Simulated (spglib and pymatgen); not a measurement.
Space group Amm2 (No. 38); a = 8.680 Å, b = 5.349 Å, c = 9.140 Å, α = 90.00°, β = 90.00°, γ = 90.00°

```
atom  site  symmetry       x       y       z
----  ----  --------  ------  ------  ------
Tm      4c       .m.  0.3040  0.0000  0.3335
Tm      4c       .m.  0.1760  0.0000  0.6688
Al      4c       .m.  0.2366  0.0000  0.9955
Al      4e       m..  0.5000  0.2529  0.0869
Fe      2b       mm2  0.5000  0.5000  0.3345
Fe      4d       m..  0.0000  0.2323  0.4116
Fe      2a       mm2  0.0000  0.0000  0.1730
```

Q: Generate every atomic position in the conventional cell.

A: 24 atoms, in fractional coordinates:

| atom | x | y | z |
|---|---|---|---|
| Tm | 0.3040 | 0.0000 | 0.3335 |
| Tm | 0.3040 | 0.5000 | 0.8335 |
| Tm | 0.6960 | 0.0000 | 0.3335 |
| Tm | 0.6960 | 0.5000 | 0.8335 |
| Tm | 0.1760 | 0.0000 | 0.6688 |
| Tm | 0.1760 | 0.5000 | 0.1688 |
| Tm | 0.8240 | 0.0000 | 0.6688 |
| Tm | 0.8240 | 0.5000 | 0.1688 |
| Al | 0.2366 | 0.0000 | 0.9955 |
| Al | 0.2366 | 0.5000 | 0.4955 |
| Al | 0.7634 | 0.0000 | 0.9955 |
| Al | 0.7634 | 0.5000 | 0.4955 |
| Al | 0.5000 | 0.2471 | 0.5869 |
| Al | 0.5000 | 0.2529 | 0.0869 |
| Al | 0.5000 | 0.7471 | 0.0869 |
| Al | 0.5000 | 0.7529 | 0.5869 |
| Fe | 0.5000 | 0.0000 | 0.8345 |
| Fe | 0.5000 | 0.5000 | 0.3345 |
| Fe | 0.0000 | 0.2323 | 0.4116 |
| Fe | 0.0000 | 0.2677 | 0.9116 |
| Fe | 0.0000 | 0.7323 | 0.9116 |
| Fe | 0.0000 | 0.7677 | 0.4116 |
| Fe | 0.0000 | 0.0000 | 0.1730 |
| Fe | 0.0000 | 0.5000 | 0.6730 |

Coordinates from mp-1216694 of the Materials Project (computed, not measured). Worked out with spglib and pymatgen to 0.01 Å.
